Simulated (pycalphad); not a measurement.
# Freezing of Sn-Zn-Al alloys with rising Zn

Source of the numbers: pycalphad with the COST 507 light-alloy database (1999); pressure 1 atm. These are 1990s assessments: newer ones move some temperatures and phases. Amounts are mole fractions of atoms.

Scheil-Gulliver runs (no diffusion in the solid, steps of 2 K) beside full equilibrium.

```tsv
alloy	liquidus (K)	Scheil, half solid (K)	Scheil, 80 % solid (K)	Scheil, invariant end (K)	liquid left at that end	equilibrium solidus (K)
Sn-2.532Zn-51.92Al (wt.%)	?	?	?	471	?	?
Sn-3.399Zn-52.28Al (wt.%)	869	850	698	471	0.10	486
Sn-5.17Zn-53.02Al (wt.%)	868	846	708	471	0.15	479
Sn-10.8Zn-55.35Al (wt.%)	866	837	723	471	0.13	471
```

Q: Fill in the missing entries.

A: 
- Sn-2.532Zn-51.92Al (wt.%), liquidus (K): 870
- Sn-2.532Zn-51.92Al (wt.%), Scheil, half solid (K): 853
- Sn-2.532Zn-51.92Al (wt.%), Scheil, 80 % solid (K): 691
- Sn-2.532Zn-51.92Al (wt.%), liquid left at that end: 0.07
- Sn-2.532Zn-51.92Al (wt.%), equilibrium solidus (K): 489
